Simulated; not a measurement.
Reaction (SMILES): C1[C@H]2C[C@@H]12 -> C1[C@]2C[C@H]12 + H atom (the C-H bond at the site shown breaks; other sites are not compared here)
Geometries: B3LYP-D3(BJ)/def2-TZVP minima from the program.
Geometry of the first species:
```xyz
10

C     -0.0068     1.1349     0.3090
C      0.0062    -1.1329     0.3165
C      0.7428     0.0032    -0.3166
C     -0.7422    -0.0053    -0.3179
H     -0.0083     1.2368     1.3937
H     -0.0117     2.0774    -0.2278
H      0.0058    -1.2276     1.4018
H      0.0121    -2.0789    -0.2142
H      1.4255     0.0044    -1.1486
H     -1.4234    -0.0119    -1.1511
```

Wanted: bond dissociation energy (electronic energy difference), in kJ/mol. Correlated levels leave the core frozen unless marked. UHF or UKS for open shells. Spin-orbit coupling is left out. Non-relativistic. CBS(X,Y): correlation extrapolated as X^-3; Hartree-Fock from the larger set. The bracket is a focal-point correction in the basis named.

```tsv
level	program	bond dissociation energy (kJ/mol)
HF/aug-cc-pVDZ	unnamed code	402.5
PBE0-D3(BJ)/def2-TZVP	unnamed code + dftd3	488.2
```

Problem. Estimate the value at RI-MP2/CBS(cc-pVTZ,cc-pVQZ)+[CCSD(T)-MP2]/cc-pVTZ as computed with an electronic-structure code.

Solution. 504.9 kJ/mol
